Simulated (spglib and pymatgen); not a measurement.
Space group P4/mbm (No. 127); a = b = 7.633 Å, c = 3.703 Å, α = β = γ = 90.00°

| atom | site | symmetry | x | y | z |
|---|---|---|---|---|---|
| Ce | 4h | m.2m | 0.1708 | 0.3292 | 0.5000 |
| In | 2a | 4/m.. | 0.0000 | 0.0000 | 0.0000 |
| Rh | 4g | m.2m | 0.3622 | 0.1378 | 0.0000 |

Problem. Generate every atomic position in the conventional cell.

Solution. 10 atoms, in fractional coordinates:

| atom | x | y | z |
|---|---|---|---|
| Ce | 0.1708 | 0.3292 | 0.5000 |
| Ce | 0.3292 | 0.8292 | 0.5000 |
| Ce | 0.6708 | 0.1708 | 0.5000 |
| Ce | 0.8292 | 0.6708 | 0.5000 |
| In | 0.0000 | 0.0000 | 0.0000 |
| In | 0.5000 | 0.5000 | 0.0000 |
| Rh | 0.1378 | 0.6378 | 0.0000 |
| Rh | 0.3622 | 0.1378 | 0.0000 |
| Rh | 0.6378 | 0.8622 | 0.0000 |
| Rh | 0.8622 | 0.3622 | 0.0000 |

Coordinates from mp-1205710 of the Materials Project (computed, not measured). By spglib and pymatgen, symprec 0.01 Å.
